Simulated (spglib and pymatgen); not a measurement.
This cell was written in a non-standard basis with a shifted origin.

```yaml
crystal:
  lattice:
    - [-2.51147, -9.56677, 1.65836]
    - [-6.17421, -4.19599, 1.60939]
    - [3.42164, -7.38500, -6.12745]
  atoms:
    - { symbol: C, position: [0.45865, 0.40657, 0.29277] }
    - { symbol: C, position: [0.18105, 0.18417, 0.93157] }
    - { symbol: C, position: [0.42725, 0.02067, 0.30847] }
    - { symbol: C, position: [0.21245, 0.73547, 0.91587] }
    - { symbol: Mn, position: [0.57825, 0.58567, 0.23297] }
    - { symbol: Mn, position: [0.46885, 0.18847, 0.41017] }
    - { symbol: Mn, position: [0.49505, 0.35027, 0.92247] }
    - { symbol: Mn, position: [0.82585, 0.08447, 0.98407] }
    - { symbol: Mn, position: [0.17085, 0.98647, 0.05917] }
    - { symbol: Mn, position: [0.14465, 0.20067, 0.30187] }
    - { symbol: Mn, position: [0.14465, 0.20067, 0.59767] }
    - { symbol: Mn, position: [0.81385, 0.59647, 0.24027] }
    - { symbol: Mn, position: [0.81385, 0.59647, 0.99007] }
    - { symbol: Mn, position: [0.06145, 0.60247, 0.99137] }
    - { symbol: Mn, position: [0.92265, 0.72897, 0.56077] }
    - { symbol: Mn, position: [0.46885, 0.18847, 0.16517] }
    - { symbol: Mn, position: [0.82585, 0.08447, 0.23427] }
    - { symbol: Mn, position: [0.17085, 0.98647, 0.81417] }
    - { symbol: Mn, position: [0.71705, 0.43457, 0.66357] }
    - { symbol: Mn, position: [0.49505, 0.35027, 0.62667] }
    - { symbol: Mo, position: [0.49605, 0.97677, 0.92147] }
    - { symbol: Mo, position: [0.14365, 0.82917, 0.59767] }
    - { symbol: Mo, position: [0.14365, 0.82917, 0.30287] }
    - { symbol: Mo, position: [0.49605, 0.97677, 0.62667] }
    - { symbol: Si, position: [0.98545, 0.67627, 0.28177] }
    - { symbol: Si, position: [0.65425, 0.50747, 0.44737] }
    - { symbol: Si, position: [0.65425, 0.50747, 0.94257] }
    - { symbol: Si, position: [0.98545, 0.67627, 0.77697] }
```

### Question
Find the space group, the conventional cell and the occupied Wyckoff positions.

### Answer
Orthorhombic, point group mm2, Pearson symbol oS56; the primitive cell holds 28 atoms. Sites, in one of the equivalent choices of origin:

Space group Cmc2₁ (No. 36); a = 10.188 Å, b = 8.078 Å, c = 7.637 Å, α = 90.00°, β = 90.00°, γ = 90.00°

```json
[
 {"atom": "Mn", "site": "8b", "symmetry": "1", "x": "0.3775", "y": "0.3245", "z": "0.1640"},
 {"atom": "Mn", "site": "8b", "symmetry": "1", "x": "0.1251", "y": "0.0030", "z": "0.4170"},
 {"atom": "Mn", "site": "4a", "symmetry": "m..", "x": "0.0000", "y": "0.5514", "z": "0.1583"},
 {"atom": "Mn", "site": "4a", "symmetry": "m..", "x": "0.0000", "y": "0.1208", "z": "0.1706"},
 {"atom": "Mn", "site": "8b", "symmetry": "1", "x": "0.1479", "y": "0.3376", "z": "0.3520"},
 {"atom": "Si", "site": "8b", "symmetry": "1", "x": "0.2524", "y": "0.0828", "z": "0.1684"},
 {"atom": "Mo", "site": "8b", "symmetry": "1", "x": "0.3526", "y": "0.1619", "z": "0.4795"},
 {"atom": "C", "site": "4a", "symmetry": "m..", "x": "0.0000", "y": "0.1806", "z": "0.8719"},
 {"atom": "C", "site": "4a", "symmetry": "m..", "x": "0.0000", "y": "0.1963", "z": "0.4546"}
]
```

The structure is the DFT-relaxed one (GGA, GGA+U or r2SCAN) of Materials Project entry mp-1222006. (spglib and pymatgen; tolerance 0.01 Å.)
